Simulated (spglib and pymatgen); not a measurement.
**SrRuO3 in I4/mcm**

```cif
data_O12Ru4Sr4
_chemical_formula_sum 'Sr4 Ru4 O12'
_space_group_name_H-M_alt 'I4/mcm'
_space_group_IT_number 140
_space_group_name_Hall '-I 4 2c'
_cell_length_a 5.51902
_cell_length_b 5.51902
_cell_length_c 7.99205
_cell_angle_alpha 90.000
_cell_angle_beta 90.000
_cell_angle_gamma 90.000
loop_
_atom_site_label
_atom_site_type_symbol
_atom_site_symmetry_multiplicity
_atom_site_Wyckoff_symbol
_atom_site_fract_x
_atom_site_fract_y
_atom_site_fract_z
_atom_site_occupancy
Sr1 Sr 4 b 0.00000 0.50000 0.25000 1
Ru1 Ru 4 c 0.00000 0.00000 0.00000 1
O1 O 8 h 0.29481 0.20519 0.00000 1
O2 O 4 a 0.00000 0.00000 0.25000 1
```

Do the factor-group analysis of the Γ-point phonons.

Point group 4/mmm, 10 atoms in the primitive cell, 30 modes. Γ = A1g + 2A2g + B1g + 2B2g + 3Eg + A1u + 4A2u + B1u + 6Eu. Acoustic: A2u + Eu. IR active: 3A2u + 5Eu. Raman active: A1g + B1g + 2B2g + 3Eg. Silent: 2A2g + A1u + B1u. (Labels as in phonopy's character tables, standard setting.)

Coordinates from mp-4525 of the Materials Project (computed, not measured). (spglib and pymatgen; tolerance 0.01 Å.)
